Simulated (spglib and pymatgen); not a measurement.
In$_{4}$Bi$_{3}$Pb: tetragonal, a = 8.4613 Å, b = 8.4613 Å, c = 13.7386 Å, α = 90.00°, β = 90.00°, γ = 90.00°.

Compute d for (1 3 -2) and (2 1 -1) and their interplanar angle.

d(1 3 -2) = 2.493 Å, d(2 1 -1) = 3.648 Å, angle between normals 43.0°; both lie in the zone [-1 -3 -5].

Give the spacings of the planes (-2 2 1) and (302) and the angle between them.

d(-2 2 1) = 2.923 Å, d(302) = 2.609 Å, angle between normals 123.9°; both lie in the zone [4 7 -6].

Compute d for (101) and (-2 1 2) and their interplanar angle.

d(101) = 7.205 Å, d(-2 1 2) = 3.314 Å, angle between normals 114.5°; both lie in the zone [-1 -4 1].

Coordinates from mp-1106139 of the Materials Project (computed, not measured). By spglib and pymatgen, symprec 0.01 Å.
